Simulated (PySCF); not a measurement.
Z-matrix (Å, degrees):
```
Al
N 1 1.7742
H 2 1.0063 1 124.23
H 2 1.0084 3 110.27 1 179.83
N 1 1.7742 2 118.80 3 -179.78
H 5 1.0062 1 124.25 2 -179.83
H 5 1.0084 6 110.28 1 179.66
```
Charge 0, spin multiplicity 2.

Problem. What total energy, highest occupied spin orbital and dipole moment does PySCF with CAM-B3LYP-D3(BJ)/def2-TZVP give?

Solution. 
```yaml
total_energy: -9643.37 eV
highest_occupied_spin_orbital: -6.62 eV
dipole_moment: 0.77 D
```
